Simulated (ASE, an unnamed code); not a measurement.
## Atom list for Sr5P3BrO12 (P6_3/m) (84 atoms)

Calculated values (unnamed code, Kohn-Sham DFT, PBE, PAW (set soft_2), plane waves; cutoff 420 eV, Γ point, gaussian smearing of 0.05 eV) for step 2 of a relaxation.

Cell vectors (Å):

```
9.972 0.000 0.000
-4.986 8.636 0.000
0.000 0.000 14.428
```

Positions (Å):

```
1 Sr -0.017 5.746 14.404
2 Sr 4.994 2.966 3.558
3 Sr 5.038 2.821 7.287
4 Sr 0.071 5.746 3.584
5 Sr -2.377 8.535 1.791
6 Sr -1.261 2.255 1.794
7 Sr 3.603 6.421 1.761
8 Sr 7.356 0.093 5.390
9 Sr 6.265 6.341 5.406
10 Sr 1.257 2.206 5.378
11 P 2.228 3.164 1.775
12 P 6.062 0.299 1.835
13 P 6.700 5.130 1.836
14 P 2.769 5.396 5.460
15 P -1.110 8.365 5.453
16 P -1.659 3.539 5.393
17 Br 4.968 8.602 0.001
18 Br 5.003 8.601 3.642
19 O 0.962 4.219 1.814
20 O 0.824 7.430 1.729
21 O -1.857 5.591 1.721
22 O 4.000 4.513 5.441
23 O 4.108 1.210 5.447
24 O 6.871 2.988 5.438
25 O 3.603 4.032 1.805
26 O 4.756 1.109 1.850
27 O 6.711 3.522 1.808
28 O 1.428 4.626 5.448
29 O 0.308 7.668 5.422
30 O -1.696 5.026 5.380
31 O 2.267 2.333 0.560
32 O 6.820 0.800 0.499
33 O 5.894 5.503 0.544
34 O 2.758 6.287 4.167
35 O -1.870 7.784 4.108
36 O -0.845 3.163 4.154
37 O 2.655 6.289 6.734
38 O -1.882 7.846 6.651
39 O -0.860 3.048 6.684
40 O 2.228 2.363 3.045
41 O 6.873 0.726 3.018
42 O 5.872 5.547 3.047
43 Sr 0.023 5.724 7.243
44 Sr 4.974 2.870 10.797
45 Sr 5.067 2.885 14.414
46 Sr -0.015 5.652 10.875
47 Sr 2.534 0.017 9.131
48 Sr -1.272 2.277 8.986
49 Sr 3.671 6.433 9.075
50 Sr 7.384 0.132 12.604
51 Sr 6.172 6.338 12.614
52 Sr 1.400 2.181 12.597
53 P 2.207 3.216 8.910
54 P 6.101 0.214 9.024
55 P 6.653 5.167 9.021
56 P 2.794 5.403 12.666
57 P -1.058 8.259 12.627
58 P -1.663 3.498 12.664
59 Br 4.949 8.597 7.216
60 Br 5.004 8.604 10.819
61 O 1.026 4.183 9.021
62 O 0.829 7.440 9.005
63 O -1.863 5.651 9.013
64 O 3.933 4.466 12.642
65 O 3.996 1.158 12.672
66 O 6.850 2.947 12.586
67 O 3.554 4.012 8.967
68 O 4.717 1.095 9.097
69 O 6.653 3.564 9.051
70 O 1.421 4.566 12.590
71 O 0.255 7.552 12.551
72 O -1.778 5.029 12.655
73 O 2.148 2.318 7.722
74 O 6.864 0.917 7.734
75 O 5.864 5.585 7.760
76 O 2.717 6.345 11.448
77 O -1.904 7.839 11.396
78 O -0.830 3.086 11.299
79 O 2.754 6.267 13.872
80 O -1.773 7.785 13.981
81 O -0.886 3.032 13.878
82 O 2.244 2.320 10.311
83 O 6.953 0.764 10.255
84 O 5.859 5.582 10.296
```

Predict the forces.

Columns: atom, fx, fy, fz (forces in eV/Å).

```
1 0.142 -0.021 0.233
2 -0.077 -0.150 0.594
3 0.144 0.116 -0.615
4 -0.149 0.201 0.199
5 0.118 0.079 0.159
6 0.175 -0.047 0.133
7 0.069 -0.064 0.296
8 0.410 0.000 0.215
9 -0.124 0.184 0.041
10 0.160 -0.035 -0.001
11 -0.238 5.667 1.651
12 0.359 0.739 -3.581
13 -2.096 -2.690 -2.125
14 -0.800 1.807 -0.380
15 0.407 -2.966 -2.978
16 0.298 -2.455 1.702
17 0.155 0.096 -0.005
18 -0.087 0.118 -0.217
19 1.664 -1.524 -0.488
20 -0.078 -1.043 0.386
21 2.232 1.279 0.678
22 1.214 -1.158 0.237
23 -0.209 2.432 -0.218
24 -0.503 -0.570 -0.397
25 -1.327 -0.878 -0.304
26 -1.304 0.322 0.104
27 -0.222 0.848 0.410
28 -0.572 -0.872 -0.193
29 -0.847 -0.624 0.155
30 0.128 3.584 0.470
31 -0.193 -1.956 -2.696
32 -0.450 -0.380 1.139
33 -0.100 0.262 0.153
34 -0.131 0.136 0.281
35 1.007 0.987 1.809
36 0.380 -1.027 -1.025
37 0.381 0.178 0.018
38 -0.657 -0.297 1.239
39 -0.423 0.557 -1.106
40 -0.045 -1.454 1.603
41 1.351 0.412 1.893
42 -0.015 0.357 0.891
43 -0.089 0.116 -0.344
44 -0.146 0.002 0.275
45 -0.127 -0.090 0.139
46 0.036 -0.110 -0.377
47 0.199 -0.142 -0.360
48 0.004 -0.092 0.146
49 -0.122 -0.117 -0.148
50 0.074 -0.298 0.108
51 0.177 0.147 0.309
52 -0.054 -0.091 -0.100
53 0.685 0.230 4.917
54 0.997 9.220 -0.457
55 -0.445 -2.069 0.229
56 -3.979 -0.054 -2.211
57 -3.554 0.943 1.488
58 -0.145 -0.823 -3.481
59 0.100 0.006 0.020
60 -0.158 0.158 0.154
61 -0.875 0.683 -0.303
62 -0.525 -5.050 -0.147
63 0.597 0.562 0.099
64 3.184 -2.340 -0.166
65 0.785 1.131 -0.148
66 0.130 -0.542 0.156
67 -0.014 -0.257 -0.329
68 1.181 -1.362 -0.216
69 -0.036 1.040 -0.081
70 0.643 0.646 0.522
71 2.524 -1.075 -0.076
72 0.660 1.023 0.063
73 0.232 -1.333 -1.535
74 -1.306 -1.929 1.541
75 0.025 0.083 0.130
76 0.339 0.366 -1.146
77 -0.120 -0.530 0.050
78 -1.172 0.678 2.391
79 -0.191 1.641 2.804
80 0.456 -0.133 -1.390
81 0.536 -0.319 0.749
82 0.156 0.877 -2.491
83 -0.872 -1.048 -0.841
84 0.065 0.098 -0.309
```

Only the Γ point is sampled, in a cell whose shortest periodic width is 9 Å.

The r.m.s. force component is 1.33 eV/Å; the longest force, 9.28 eV/Å, acts on P54. The energy lies 77.1 meV/atom below that of the first step of this run.

Measured cost: 43 s on 4 threads of Arm Neoverse V2, shared host (unnamed code, relaxation of atoms, PBE, Sr5P3BrO12, 84 atoms, k-mesh 1×1×1, cutoff 420 eV).

[Logs are printed without paths, hosts, clocks, repeated set-up lines and the standing remarks that a program may print on its own settings, such as how far it seeks lower states.]

[Hosts, paths, dates, database ids (printed as entryN), source tags and the programs' standing remarks are cut or masked in the printed files.]
